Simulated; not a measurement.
A user runs the unnamed code on LiMg3 (P1, 4 atoms in the cell) and asks whether the run is sound. The aim is a self-consistent single point with DFT, r2SCAN, plane waves, default PAW files made with PBE.

Cell that was meant: a = 5.6036 Å, b = 5.6036 Å, c = 5.6036 Å, α = 135.46°, β = 135.46°, γ = 64.82°.

Part of the input:

Input for the unnamed code:
```yaml
    - { symbol: Mg, position: [0.734820, 0.231015, 0.481244] }
    - { symbol: Mg, position: [0.264261, 0.760584, 0.518919] }
    - { symbol: Li, position: [-0.016246, -0.018575, -0.026134] }
basis:
  ecutrho_ratio: 1
kpoints:
  mp_grid: { grid: [5, 5, 6] }
hamiltonian:
```

Output (repeated stretches shortened):

```
WARN basis.ecutwfc = 500 eV, the default
WARN basis.ecutrho_ratio = 1 (ecutrho = 500 eV) is below the records' recommended cutoff
   [... lines left out ...]
k-points: 76 of 150 (time reversal used)
PAW frozen core: Mg, regenerated for the run's functional
Initial density: superposition of atomic densities (neutral atoms: chi_scale 0, normalization atom), corrected by the library's trained network
Initial wavefunctions: pseudopotential atomic-orbital guess
Eigensolver: davidson
Functional: x = r2scan, c = r2scan; τ floored in thin density (d = 2e-4 eV/Å³)
SCF iter   1: F=—  HF=-5984.301385 eV  |F-HF|=—  |Δ(HF+E_count)|=         —  Δρ=6.59e-3  dr2=1.28e-2  dr2_τ=9.46e-3  ethr=1.77e-3  ⟨swp⟩=6.0  Hψ=6871  notcnv=0
all-band conjugate gradients solve this SCF's bands
preconditioner: auto → Kerker (q_TF=auto, 2.329 Å⁻¹)
SCF iter   2: F=—  HF=-5984.315242 eV  |F-HF|=—  |Δ(HF+E_count)|=   1.39e-2  S|Δr|=    0.00e0  Δρ=2.83e-3  dr2=3.52e-3  dr2_τ=1.60e-5  ethr=3.89e-5  ⟨swp⟩=2.0  Hψ=3777  notcnv=0  defer=27
   [... lines left out ...]
SCF iter   5: F=—  HF=-5984.316499 eV  |F-HF|=—  |Δ(HF+E_count)|=   9.44e-6  S|Δr|=    0.00e0  Δρ=3.77e-5  dr2=1.19e-6  dr2_τ=3.75e-9  ethr=1.16e-7  ⟨swp⟩=2.0  Hψ=2611  notcnv=0  defer=27
SCF iter   6: F=—  HF=-5984.316500 eV  |F-HF|=—  |Δ(HF+E_count)|=   1.18e-6  S|Δr|=    0.00e0  Δρ=1.06e-5  dr2=1.80e-7  dr2_τ=8.00e-10  ethr=3.61e-9  ⟨swp⟩=2.0  Hψ=2600  notcnv=0  defer=27
SCF iter   7: F=-5984.316500 eV  HF=-5984.316500 eV  |F-HF|=3.01e-9  |Δ(HF+E_count)|=   2.17e-8  S|Δr|=    0.00e0  Δρ=2.74e-6  dr2=1.47e-8  dr2_τ=1.99e-10  ethr=3.03e-10  ⟨swp⟩=5.8  Hψ=6410  notcnv=0
SCF 1 converged in 7 iterations: F = -5984.316500 eV  dr2 = 1.47e-8
Stability not checked (fill_not_monotonic)
Free energy (F): -5984.316500 eV
Internal energy: -5984.316041 eV  (E = F + TS)
E sigma→0 (E₀):  -5984.316385 eV
Entropy (-TS):   -0.000460 eV (-0.115 meV/atom)
Fermi energy:    4.887400 eV
--- Forces (eV/Å), atoms counted from 1 ---
  atom   1  Mg    -0.33741605    -0.14321434    -0.33170751
  atom   2  Mg     0.25728265     0.19152139     0.24415870
  atom   3  Mg    -0.15292359    -0.23010321     0.04701156
   [... lines left out ...]
  P = ⅓ Tr σ = 2.1489 GPa (21.489 kbar)
  The stress holds the Pulay correction, which leaves out the density cutoff's part. Without it, at fixed plane waves, as pw.x and ABINIT print it …
settings of this run that can trade accuracy for cost: basis.ecutrho_ratio < 4. Do not mix this run's numbers with those of runs without the same settings …
```

Problem. Can these results be used? Check the input.

Solution. The run is not sound. The fault is a density cutoff or grid that is too coarse. The charge density holds wave vectors up to twice those of the orbitals (four times the energy cutoff), and augmentation charges need more still. To fix it, restore the density cutoff. The run converged in 7 iterations without an error; against the sound input the free energy drops by 11.0 meV/atom, the pressure goes from 0.85 to 2.15 GPa and the largest force goes from 0.529 to 0.494 eV/Å. The full log also holds (shortened here): “WARN basis.ecutrho_ratio = 1 (ecutrho = 500 eV) is below the records' recommended cutoff”. At a fixed set of plane waves, without the program's Pulay estimate, the pressure is 2.11 GPa against 0.83 GPa.

An input that runs soundly differs in these lines (not the only fix; some lines may just follow from the change or write a value another way):
```diff
-basis:
-  ecutrho_ratio: 1
```

With that input, the run converged in 7 iterations: free energy E − TS (on the zero of these files) -5984.2725 eV; Fermi level (on the code's own zero) 4.88 eV; pressure 0.85 GPa; largest force (vector length) 0.529 eV/Å (DFT, r2SCAN, plane waves, default PAW files made with PBE).

On the sound input: the starting cell was generated: these elements placed on a structure prototype, without a prior relaxation; it need not be a known phase or ordering of this composition. Its atoms were displaced at random. The unnamed code's pressure includes its estimate of the finite-basis (Pulay) stress.
